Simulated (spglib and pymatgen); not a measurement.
**CsMnI₃ structure problem**

```
CsMnI3
1.0
    8.27831     0.00000     0.00000
   -4.13916     7.16923     0.00000
    0.00000     0.00000     6.99358
Cs Mn I
2 2 6
Cartesian
  0.00000   4.77948   5.24518
  4.13916   2.38974   1.74839
  0.00000   0.00000   0.00000
  0.00000   0.00000   3.49679
  0.00000   2.33315   1.74839
  4.13916   4.83608   5.24518
  6.25775   1.16657   5.24518
 -2.11859   6.00265   1.74839
  2.11859   6.00265   1.74839
  2.02056   1.16657   5.24518
```

Q: Compute the reciprocal basis b1, b2, b3 (a_i·b_j = 2π δ_ij).

A: rows in 1/Å:
```
0.7590  0.4382  0.0000
0.0000  0.8764  0.0000
0.0000  0.0000  0.8984
```

Zone volume 0.5976 Å⁻³.

Q: Reduce the Γ-centred 3×3×3 Monkhorst–Pack mesh by symmetry and time reversal: how many points are left?

A: 6 of 27.

Coordinates from mp-540609 of the Materials Project (computed, not measured). Worked out with spglib and pymatgen to 0.01 Å.
